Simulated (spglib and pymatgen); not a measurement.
A powder of Mg(As2Rh3)2 is hexagonal.

Simulated powder pattern, Cu Kα1, λ = 1.54056 Å (kinematic, ideal powder, no thermal factors, no anomalous dispersion; the 18 strongest lines at most, above 1 %, up to 2θ = 90°):

```json
[
 {"2θ (°)": "14.03", "I/Imax (%)": "35"},
 {"2θ (°)": "28.28", "I/Imax (%)": "16"},
 {"2θ (°)": "34.82", "I/Imax (%)": "16"},
 {"2θ (°)": "37.70", "I/Imax (%)": "26"},
 {"2θ (°)": "37.71", "I/Imax (%)": "100"},
 {"2θ (°)": "42.98", "I/Imax (%)": "21"},
 {"2θ (°)": "45.44", "I/Imax (%)": "78"},
 {"2θ (°)": "50.05", "I/Imax (%)": "37"},
 {"2θ (°)": "50.06", "I/Imax (%)": "8.8"},
 {"2θ (°)": "50.08", "I/Imax (%)": "26"},
 {"2θ (°)": "64.32", "I/Imax (%)": "9.5"},
 {"2θ (°)": "64.34", "I/Imax (%)": "10"},
 {"2θ (°)": "68.08", "I/Imax (%)": "10"},
 {"2θ (°)": "69.89", "I/Imax (%)": "6.9"},
 {"2θ (°)": "73.51", "I/Imax (%)": "23"},
 {"2θ (°)": "80.51", "I/Imax (%)": "24"},
 {"2θ (°)": "85.69", "I/Imax (%)": "8.7"},
 {"2θ (°)": "85.72", "I/Imax (%)": "8.9"}
]
```

What lattice and cell parameters give these lines?

Centring P, a = 7.2840 Å, b = 7.2840 Å, c = 3.6400 Å, α = 90.00°, β = 90.00°, γ = 120.00°. Lines: 14.03° (1 0 -1 0), 28.28° (1 0 -1 1), 34.82° (1 1 -2 1), 37.70° (2 1 -3 0), 37.71° (2 0 -2 1), 42.98° (3 0 -3 0), 45.44° (2 1 -3 1), 50.05° (2 2 -4 0), 50.06° (3 0 -3 1), 50.08° (0002), 64.32° (3 2 -5 0), 64.34° (2 1 -3 2), 68.08° (3 0 -3 2), 69.89° (3 2 -5 1), 73.51° (2 2 -4 2), 80.51° (5 0 -5 1)+(4 2 -6 0), 85.69° (3 2 -5 2), 85.72° (2 0 -2 3). The structure behind the pattern has space group P-6m2 (No. 187); the lines alone need not fix it.

The structure is the DFT-relaxed one (GGA, GGA+U or r2SCAN) of Materials Project entry mp-16043. Worked out with spglib and pymatgen to 0.01 Å.
